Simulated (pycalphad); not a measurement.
An equivalent pycalphad script:

```python
from pycalphad import Database, equilibrium, calculate, variables as v
import numpy as np
db = Database('COST507.tdb')
comps = ['AL', 'ZN', 'SN', 'VA']
phases = ['BCT_A5', 'FCC_A1', 'HCP_ZN', 'LIQUID']
eq = equilibrium(db, comps, phases, {v.X('ZN'): 0.0152, v.X('SN'): 0.0043, v.T: np.arange(1100, 349, -25), v.P: 101325, v.N: 1}, output=['HM', 'SM'])
```

Source of the numbers: pycalphad with the COST 507 light-alloy database (1999); pressure 1 atm. The data set is of 1999 and partly superseded. Phase fractions are per mole of atoms.

Results at three of the temperatures:

```
T = 800.00 K, P = 101325 Pa, N = 1 mol of atoms
G = -30802 J/mol, H = 14159 J/mol, S = 56.20 J/(mol K)  (SER reference)
chemical potentials (J/mol): Al -30280, Zn -57465, Sn -55548
phase             fraction      x(Al)      x(Zn)      x(Sn)
FCC_A1              0.9950     0.9836     0.0150     0.0014
LIQUID              0.0050     0.3624     0.0571     0.5805
```

```
T = 750.00 K, P = 101325 Pa, N = 1 mol of atoms
G = -28042 J/mol, H = 12609 J/mol, S = 54.20 J/(mol K)  (SER reference)
chemical potentials (J/mol): Al -27570, Zn -52198, Sn -50182
phase             fraction      x(Al)      x(Zn)      x(Sn)
FCC_A1              0.9954     0.9840     0.0150   0.000991
LIQUID              0.0046     0.2291     0.0528     0.7181
```

```
T = 625.00 K, P = 101325 Pa, N = 1 mol of atoms
G = -21596 J/mol, H = 8919 J/mol, S = 48.82 J/(mol K)  (SER reference)
chemical potentials (J/mol): Al -21246, Zn -39503, Sn -38123
phase             fraction      x(Al)      x(Zn)      x(Sn)
FCC_A1              0.9954     0.9847     0.0151   0.000282
LIQUID              0.0046     0.0732     0.0471     0.8796
```

Changes of the phase set, refined by bisection:

```tsv
T (K)	phases above	phases below
924.9	liquid	fcc + liquid
492.0	fcc + liquid	bct (Sn) + fcc + liquid
491.9	bct (Sn) + fcc + liquid	bct (Sn) + fcc
360.4	bct (Sn) + fcc	bct (Sn) + fcc + hcp (Zn)
```

FCC_A1 is fcc.
